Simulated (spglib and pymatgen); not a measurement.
**TlCrS2: a form to analyse**

Input:

```
CELL_PARAMETERS angstrom
      1.80004     1.03926     7.38875
     -1.80004     1.03926     7.38875
      0.00000    -2.07851     7.38875
ATOMIC_POSITIONS crystal
  Cr 0.00020 0.00020 0.00020
  Tl 0.83366 0.83366 0.83366
  S  0.39066 0.39066 0.39066
  S  0.60880 0.60880 0.60880
```

Q: Reduce this cell to its standard setting and name the space group.

A: Trigonal, point group 3m, Pearson symbol hR4; the primitive cell holds 4 atoms. Sites, in one of the equivalent choices of origin:

Space group R3m, hexagonal axes (No. 160); a = b = 3.600 Å, c = 22.166 Å, α = β = 90.00°, γ = 120.00°

```
atom  site  symmetry       x       y       z
----  ----  --------  ------  ------  ------
Cr      3a        3m  0.0000  0.0000  0.9998
Tl      3a        3m  0.0000  0.0000  0.1663
S       3a        3m  0.0000  0.0000  0.6093
S       3a        3m  0.0000  0.0000  0.3912
```

Coordinates from mp-9630 of the Materials Project (computed, not measured). Worked out with spglib and pymatgen to 0.01 Å.
